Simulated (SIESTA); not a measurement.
A relaxation of cell and atoms of C (C2/m, 2 atoms in the cell) with SIESTA.

Method of the run: GGA PBEsol, numerical atomic orbitals DZP, PseudoDojo PBEsol standard norm-conserving potentials (rewritten from UPF to PSML) (SIESTA).

```
CELL_PARAMETERS angstrom
      2.12732    -1.22828     0.00000
      2.12732     1.22828     0.00000
     -1.37907     0.00000     3.50284
ATOMIC_POSITIONS crystal
  C  0.83336 0.83336 0.00009
  C  0.16664 0.16664 0.99991
```

Reference input (self-consistent single point, DFT, GGA PBEsol, numerical atomic orbitals DZP, PseudoDojo PBEsol standard norm-conserving potentials (rewritten from UPF to PSML)): XC.functional = GGA; XC.authors = PBEsol; potentials = PseudoDojo PBEsol standard; PAO.BasisSize = DZP; PAO.EnergyShift = 0.01 Ry; MeshCutoff = 300 Ry; kgrid.MonkhorstPack = 16 16 9; OccupationFunction = MP; OccupationMPOrder = 0; ElectronicTemperature = 50 meV; MaxSCFIterations = 150; SCF.Mixer.Method = Broyden. This run's input differs from it in these lines:

```diff
@@ -41,2 +41,7 @@
 Diag.ParallelOverK           true
+MD.TypeOfRun                 FIRE
+MD.Steps                     40
+MD.MaxForceTol               0.02 eV/Ang
+MD.VariableCell              true
+MD.MaxStressTol              0.05 GPa
 WriteForces                  true
```

Output, abridged:

```
        iscf     Eharris(eV)        E_KS(eV)     FreeEng(eV)     dDmax    Ef(eV) dHmax(eV)
   scf:    1     -324.418935     -326.109505     -326.109505  1.834956 -5.580401  2.209436
   scf:    2     -326.228624     -326.170321     -326.170321  0.021005 -5.495204  1.589831
   scf:    3     -326.292528     -326.240674     -326.240674  0.060806 -4.912855  0.040564
   scf:    4     -326.240669     -326.240672     -326.240672  0.000472 -4.929655  0.025578
   scf:    5     -326.240865     -326.240774     -326.240774  0.001505 -4.947360  0.008346
   scf:    6     -326.240783     -326.240779     -326.240779  0.000498 -4.945492  0.000730
   scf:    7     -326.240779     -326.240779     -326.240779  0.000014 -4.945526  0.000577
   scf:    8     -326.240779     -326.240779     -326.240779  0.000024 -4.945360  0.000552
   scf:    9     -326.240779     -326.240779     -326.240779  0.000006 -4.945395  0.000430
SCF Convergence by DM+H criterion
max |DM_out - DM_in|         :     0.0000058405
max |H_out - H_in|      (eV) :     0.0004300622
SCF cycle converged after 9 iterations

Using DM_out to compute the final energy and forces

siesta: E_KS(eV) =             -326.2408

siesta: E_KS - E_eggbox =      -326.2408

siesta: Atomic forces (eV/Ang):
     1   -0.000454    0.000000    0.010255
   [... lines left out ...]
siesta: Pressure (static):        105.90588826  kBar
siesta: Pressure (total):        105.90588826  kBar
No target stress found, assuming hydrostatic MD.TargetPressure.
Target stress (kBar)
outcell: Cell volume (Ang**3)        :     18.6635
        iscf     Eharris(eV)        E_KS(eV)     FreeEng(eV)     dDmax    Ef(eV) dHmax(eV)
siesta: Pressure (static):          0.69034611  kBar
siesta: Pressure (total):          0.69034611  kBar
outcell: Cell volume (Ang**3)        :     18.6635
siesta: FreeEng =      -326.266108
   [... lines left out ...]
siesta:                Solid            Molecule  Units
siesta:           0.00000469         -0.00002151  Ry/Bohr**3
siesta:           0.00043088         -0.00197541  eV/Ang**3
siesta:           0.69034611         -3.16495832  kBar

mulliken: Atomic and Orbital Populations:

Species: C
Atom  Qatom  Qorb
               2s      2s      2py     2pz     2px     2py     2pz     2px
               3Pdxy   3Pdyz   3Pdz2   3Pdxz   3Pdx2-y2
   1  4.000   0.599   0.410   0.422   0.695   0.421   0.526   0.230   0.527
              0.045   0.036   0.008   0.036   0.045
   2  4.000   0.599   0.410   0.422   0.695   0.421   0.526   0.230   0.527
              0.045   0.036   0.008   0.036   0.045

mulliken: Qtot =        8.000

Mulliken Atomic Populations:
Atom #   charge [q] valence [e]  Species
     1     0.000000    4.000000  C
     2    -0.000000    4.000000  C
 Total    -0.000000
```

The relaxation ended unconverged. 

The starting cell comes from a database of computed structures (which also holds hypothetical and non-ambient phases and stackings), without a prior relaxation at this level. Values carry the incompleteness of an atom-centred basis.

Cost on one core of a shared machine: roughly 8 min.
